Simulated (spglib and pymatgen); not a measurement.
## Y$_{5}$Al$_{3}$C$_{4}$ in P4/mbm

Space group P4/mbm (No. 127); a = b = 10.9190 Å, c = 3.5236 Å, α = β = γ = 90.00°

```csv
atom,site,symmetry,x,y,z
Y,8j,m..,0.2295,0.0508,0.5000
Y,2d,m.mm,0.0000,0.5000,0.0000
Al,4g,m.2m,0.2038,0.2962,0.0000
Al,2a,4/m..,0.0000,0.0000,0.0000
C,4h,m.2m,0.1329,0.3671,0.5000
C,4g,m.2m,0.3376,0.1624,0.0000
```

Task: What layers does a cut along (110) meet, and what is the surface unit cell?

Result: Surface mesh 3.524 Å × 15.442 Å, angle 90.0°, area 54.41 Å². The stacking repeats (up to a lateral shift) every 7.721 Å. Layers (atoms within 0.1 Å grouped), per mesh:

```tsv
layer	height (Å)	atoms	gap to next (Å)
1	0.00	Al2 Y2 C4	1.70
2	1.70	Y2	0.36
3	2.05	C	0.44
4	2.49	Y2 C	0.66
5	3.15	Al	0.71
6	3.86	Al2	0.71
7	4.57	Al	0.66
8	5.23	C Y2	0.44
9	5.67	C	0.36
10	6.02	Y2	1.70
```

Coordinates from mp-1190521 of the Materials Project (computed, not measured). Worked out with spglib and pymatgen to 0.01 Å.
